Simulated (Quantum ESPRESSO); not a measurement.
A self-consistent single point of CsCl (P4mm, 2 atoms in the cell) with Quantum ESPRESSO.

Method of the run: PBE, GBRV 1.5 ultrasoft (PBE) pseudopotentials (plane waves; Quantum ESPRESSO).

```
CELL_PARAMETERS angstrom
      4.14060     0.00000     0.00000
      0.00000     4.14060     0.00000
      0.00000     0.00000     4.14060
ATOMIC_POSITIONS crystal
  Cs 0.00000 0.00000 0.01208
  Cl 0.50000 0.50000 0.50000
```

Reference input (self-consistent single point, DFT, PBE, plane waves, GBRV 1.5 ultrasoft (PBE) pseudopotentials): ecutwfc = 40 Ry; ecutrho = 200 Ry; occupations = smearing; smearing = fd; degauss = 0.00147 Ry; potentials = {Cs: cs_pbe_v1.uspp.F.UPF, Cl: cl_pbe_v1.4.uspp.F.UPF}; K_POINTS = automatic 6 6 6 0 0 0; conv_thr = 1e-08 Ry; mixing_beta = 0.3. This run's input differs from it in these lines:

```diff
@@ -30,3 +30,3 @@
 K_POINTS automatic
-6 6 6  0 0 0
+9 9 9  1 1 1
```

The program printed (abridged):

```
     Self-consistent Calculation

     iteration #  1     ecut=    40.00 Ry     beta= 0.30

     Threshold (ethr) on eigenvalues was too large:
     Diagonalizing with lowered threshold

     negative rho (up, down):  1.570E-02 0.000E+00

     total energy              =     -96.63619372 Ry
     estimated scf accuracy    <       0.08003856 Ry

     iteration #  2     ecut=    40.00 Ry     beta= 0.30

     negative rho (up, down):  1.557E-02 0.000E+00

     total energy              =     -96.63822803 Ry
     estimated scf accuracy    <       0.01290134 Ry

     iteration #  3     ecut=    40.00 Ry     beta= 0.30

     negative rho (up, down):  1.506E-02 0.000E+00

     total energy              =     -96.64066658 Ry
     estimated scf accuracy    <       0.00182689 Ry

   [... 3 blocks of this kind left out ...]

     iteration #  7     ecut=    40.00 Ry     beta= 0.30

     negative rho (up, down):  1.506E-02 0.000E+00

     total energy              =     -96.64084666 Ry
     estimated scf accuracy    <       0.00000129 Ry

     iteration #  8     ecut=    40.00 Ry     beta= 0.30

     negative rho (up, down):  1.505E-02 0.000E+00
     End of self-consistent calculation

     the Fermi energy is     5.9832 ev

!    total energy              =     -96.64084716 Ry
     estimated scf accuracy    <          7.7E-09 Ry
     smearing contrib. (-TS)   =       0.00000000 Ry
     internal energy E=F+TS    =     -96.64084716 Ry

     convergence has been achieved in   8 iterations

     negative rho (up, down):  1.505E-02 0.000E+00

     Forces acting on atoms (cartesian axes, Ry/au):

     atom    1 type  1   force =     0.00000000    0.00000000   -0.00149203
     atom    2 type  2   force =     0.00000000    0.00000000    0.00149203

     Total force =     0.002110     Total SCF correction =     0.000046

     negative rho (up, down):  1.505E-02 0.000E+00
          total   stress  (Ry/bohr**3)                   (kbar)     P=        7.12
   0.00004855   0.00000000   0.00000000            7.14        0.00        0.00
   0.00000000   0.00004855   0.00000000            0.00        7.14        0.00
   0.00000000   0.00000000   0.00004820            0.00        0.00        7.09

   JOB DONE.
```

The run converged in 8 iterations. Against the reference run the free energy stays essentially unchanged (within 1 meV/atom), the pressure stays at 0.71 GPa, the largest force stays at 0.038 eV/Å and the gap on the mesh goes from 5.215 to 5.460 eV.

The starting cell has typed, rounded lattice constants, without a prior relaxation at this level. Its lattice was rescaled by up to half a per cent. One atom was moved a little off its site on purpose. Another mesh or the band path of this cell gives a smaller gap, so this value is not converged in the mesh.
